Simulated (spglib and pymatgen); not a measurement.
Space group Fdd2 (No. 43); a = 14.995 Å, b = 18.402 Å, c = 6.237 Å, α = β = γ = 90.00°

```json
[
 {"atom": "Ba", "site": "16b", "symmetry": "1", "x": "0.0050", "y": "0.1689", "z": "0.2427"},
 {"atom": "Ba", "site": "8a", "symmetry": "..2", "x": "0.0000", "y": "0.0000", "z": "0.7490"},
 {"atom": "P", "site": "16b", "symmetry": "1", "x": "0.1727", "y": "0.2470", "z": "0.5065"},
 {"atom": "P", "site": "16b", "symmetry": "1", "x": "0.0976", "y": "0.1743", "z": "0.7277"}
]
```

**Question.** Do the factor-group analysis of the Γ-point phonons.

**Answer.** Point group mm2, 14 atoms in the primitive cell, 42 modes. Γ = 10A1 + 10A2 + 11B1 + 11B2. Acoustic: A1 + B1 + B2. IR active: 9A1 + 10B1 + 10B2. Raman active: 9A1 + 10A2 + 10B1 + 10B2. Silent: none. (Labels as in phonopy's character tables, standard setting.)

**Question.** State what symmetry allows for the dielectric, piezoelectric and elastic tensors.

**Answer.** 
- Point group = mm2
- Centre of inversion = no
- Chiral (Sohncke) group = no
- Spontaneous polarisation = allowed, components z
- Dielectric tensor = 3 independent; non-zero ε11, ε22, ε33
- Piezoelectric tensor = 5 independent; non-zero d15, d24, d31, d32, d33
- Elastic tensor = 9 independent; non-zero C11, C12, C13, C22, C23, C33, C44, C55, C66

(Cartesian frame: a along x, b in the xy plane; Voigt indices.)

The structure is the DFT-relaxed one (GGA, GGA+U or r2SCAN) of Materials Project entry mp-14289. Worked out with spglib and pymatgen to 0.01 Å.
